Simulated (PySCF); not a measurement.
Gas-phase reaction: Si2C + SiH4 + C5H8 (cyclic) → 3 H3SiCCH

Computed with PySCF (xtb for GFN2) and rigid-rotor harmonic-oscillator thermochemistry at 1 bar. † marks an energy on the PBE0/def2-TZVP geometry and frequencies; other levels use their own. 6-31G* has spherical d functions here. All species are closed-shell singlets. Warning, point group unlike the PBE0 one: Si2C (GFN2-xTB, HF/6-31G*).

HF/6-31G* gives ΔH°(298 K) = 55 kJ.

Task: What do GFN2-xTB, ωB97M-V/def2-TZVP†, PBE0/def2-SVP† give?

Result: GFN2-xTB: 33 kJ; ωB97M-V/def2-TZVP†: 99 kJ; PBE0/def2-SVP†: 175 kJ. For scale, ΔH°(298 K) is 55 kJ at this level, 99 kJ at ωB97M-V/def2-TZVP†, and runs from -6 to 200 kJ over the 18 levels computed († marks an energy on the PBE0/def2-TZVP geometry).
